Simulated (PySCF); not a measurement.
Gas-phase reaction: (CH₃)₂SiCl₂ + CH₂ → H₂CSiH₂ + 2 CH₂Cl

Energies from PySCF, thermal terms from the rigid-rotor harmonic-oscillator model, ideal gas at 1 bar. † marks an energy on the PBE0/def2-TZVP geometry and frequencies; other levels use their own. MP2 freezes the core. 6-31G* has spherical d functions here. Open shells (unrestricted): CH₂ (multiplicity 3), CH₂Cl (multiplicity 2); the rest are closed-shell singlets. B3LYP is the form with VWN-RPA correlation. H₂CSiH₂, CH₂Cl: computed as isolated molecules; such fragments, hydroxides, amides, oligomers or adducts are transient or little studied in the gas. MP2 isn't extrapolated to the basis-set limit; its ΔH°(298 K) is 524.3 kJ in def2-SVP and 528.2 kJ in def2-TZVPP. The harmonic model lacks anharmonicity and excited electronic states, which grow with temperature; levels with a mode under 35 cm⁻¹ are left out. Internal rotation in (CH₃)₂SiCl₂ is treated as a harmonic vibration of one conformer, which makes the entropy rough. Warning, point group unlike the PBE0 one: CH₂Cl (HF/6-31G*).

ΔH° and ΔS° at 298 K: B3LYP/def2-TZVP† 445 kJ, 183 J/K; HF/6-31G* 525 kJ, 188 J/K; MP2/def2-TZVPP† 528 kJ, 183 J/K; PBE0/def2-QZVP† 480 kJ, 183 J/K.

With the heat capacities included, give log10 K (1 bar) at 1000, 1200, 1400, 1600, 2000 K from B3LYP/def2-TZVP†, HF/6-31G*, MP2/def2-TZVPP†, PBE0/def2-QZVP†.


| T (K) | B3LYP/def2-TZVP† | HF/6-31G* | MP2/def2-TZVPP† | PBE0/def2-QZVP† |
|---|---|---|---|---|
| 1000 | -13.9 | -17.8 | -18.2 | -15.7 |
| 1200 | -10.1 | -13.3 | -13.7 | -11.6 |
| 1400 | -7.3 | -10.1 | -10.4 | -8.7 |
| 1600 | -5.3 | -7.7 | -8.0 | -6.5 |
| 2000 | -2.5 | -4.4 | -4.7 | -3.4 |
